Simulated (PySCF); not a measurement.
H4O4Zr, SMILES [OH][Zr]([OH])([OH])[OH], multiplicity 1. Geometry optimised at r2SCAN-D4/def2-SVP. The spin state was assumed, not searched. The isomer is the one that the SMILES or the coordinates give; other isomers of the formula were not compared. The def2 effective core potentials stand for the cores of Zr; spin–orbit coupling is left out. One conformer was computed; it need not be the lowest.

These are r2SCAN-D4/def2-SVP run with PySCF 2.14.0 values and carry that method's errors.

Harmonic wavenumbers (cm⁻¹): 160, 160, 160, 170, 170, 170, 174, 174, 248, 248, 280, 280, 280, 713, 715, 715, 715, 3996, 3996, 3996, 4002. Rotational constants (GHz): 2.778, 2.778, 2.778; symmetry number 12.

### Question
Work out the zero-point energy and the ideal-gas rigid-rotor harmonic-oscillator thermochemistry at 298.15 K and 1 atm.

### Answer
ZPE = ½ Σ hcν = ½ × 21525 cm⁻¹ = 128.75 kJ/mol. H − E(el) = 158.76 kJ/mol. Entropy in J/(mol K): translation 171.98, rotation 92.76, vibration 121.22, total 385.96. G − E(el) = 43.68 kJ/mol. Cp = 145.93 J/(mol K).
